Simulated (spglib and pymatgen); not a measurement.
**Dy2Ni2Sn: one structure**

The cell below is in an arbitrary setting: basis, origin, orientation and order of atoms are not standard.

```
CELL_PARAMETERS angstrom
      0.00000     0.00000     3.62509
      7.33168     0.00000    -3.62509
      0.00000     7.33168     3.62509
ATOMIC_POSITIONS crystal
  Dy 0.23263 0.08950 0.71070
  Dy 0.88081 0.23768 0.21070
  Dy 0.58445 0.58950 0.85888
  Dy 0.23263 0.73768 0.35888
  Ni 0.73263 0.53224 0.15344
  Ni 0.49533 0.79494 0.65344
  Ni 0.73263 0.29494 0.91614
  Ni 0.96993 0.03224 0.41614
  Sn 0.23263 0.91359 0.03479
  Sn 0.23263 0.41359 0.53479
```

Problem. Determine the space group and list the independent atoms.

Solution. Tetragonal, point group 4/mmm, Pearson symbol tP10; the primitive cell holds 10 atoms. Sites, in one of the equivalent choices of origin:

Space group P4/mbm (No. 127); a = b = 7.332 Å, c = 3.625 Å, α = β = γ = 90.00°

```
atom  site  symmetry       x       y       z
----  ----  --------  ------  ------  ------
Dy      4h      m.2m  0.1759  0.3241  0.5000
Ni      4g      m.2m  0.3813  0.1187  0.0000
Sn      2a     4/m..  0.0000  0.0000  0.0000
```

Coordinates from mp-1079840 of the Materials Project (computed, not measured). Worked out with spglib and pymatgen to 0.01 Å.
